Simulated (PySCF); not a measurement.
Gas-phase reaction: 6 CH3 + C3H6 (cyclic) ⇌ 3 C3H8

Computed with PySCF (xtb for GFN2) and rigid-rotor harmonic-oscillator thermochemistry at 1 bar. The comparison is the NASA 1993 polynomial table, which mixes measured and estimated data. † marks an energy on the PBE0/def2-TZVP geometry and frequencies; other levels use their own. 6-31G* has spherical d functions here. Open shells (unrestricted): CH3 (multiplicity 2); the rest are closed-shell singlets. GFN2 has no spin-polarisation term. B3LYP is the form with VWN-RPA correlation.

| level | ΔH°(298 K), kJ |
|---|---|
| table | -1248.7 |
| B3LYP/6-31G* | ___ |
| BLYP/def2-TZVP† | -1137.7 |
| GFN2-xTB | -1670.8 |
| HF/def2-TZVP† | ___ |
| ωB97X-V/def2-TZVP† | ___ |

Question: Fill in the missing entries.

Answer: 
- B3LYP/6-31G*, ΔH°(298 K), kJ: -1231.1
- HF/def2-TZVP†, ΔH°(298 K), kJ: -833.9
- ωB97X-V/def2-TZVP†, ΔH°(298 K), kJ: -1265.5
